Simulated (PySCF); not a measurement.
Gas-phase reaction: (CH₃)₃SiH ⇌ CH₃SiH + 2 CH₃

Computed with PySCF and rigid-rotor harmonic-oscillator thermochemistry at 1 bar. † marks an energy on the PBE0/def2-TZVP geometry and frequencies; other levels use their own. MP2 and CCSD(T) freeze the core. 6-31G* has spherical d functions here. Open shells (unrestricted): CH₃ (multiplicity 2); the rest are closed-shell singlets. B3LYP is the form with VWN-RPA correlation. CH₃SiH: computed as isolated molecules; such fragments, hydroxides, amides, oligomers or adducts are transient or little studied in the gas. MP2 isn't extrapolated to the basis-set limit; its ΔH°(298 K) is 652.7 kJ in def2-SVP and 675.3 kJ in def2-TZVPP. CCSD(T) isn't extrapolated to the basis-set limit. The harmonic model lacks anharmonicity and excited electronic states, which grow with temperature; levels with a mode under 35 cm⁻¹ are left out. Internal rotation in (CH₃)₃SiH, CH₃SiH is treated as a harmonic vibration of one conformer, which makes the entropy rough.

| level | ΔE electronic, kJ | ΔH°(298 K), kJ | ΔS°(298 K), J/K | ΔG°(1600 K), kJ |
|---|---|---|---|---|
| B3LYP/6-31G* | 648 | 612 | 318 | 109 |
| B3LYP/def2-TZVP† | 640 | 606 | 319 | 103 |
| BLYP/def2-TZVP† | 619 | 585 | 319 | 83 |
| CCSD(T)/def2-SVP† | 650 | 616 | 319 | 113 |
| HF/6-31G* | 530 | 491 | 325 | -28 |
| M06-2X/def2-TZVP† | 685 | 651 | 319 | 149 |
| MP2/def2-SVP† | 687 | 653 | 319 | 150 |
| PBE0/def2-TZVP | 679 | 645 | 319 | 142 |
| r2SCAN/def2-TZVP† | 669 | 635 | 319 | 132 |
| LDA/def2-TZVP† | 788 | 754 | 319 | 252 |
ΔH° is lowest at HF/6-31G* and highest at LDA/def2-TZVP†. No reference value is set beside these.
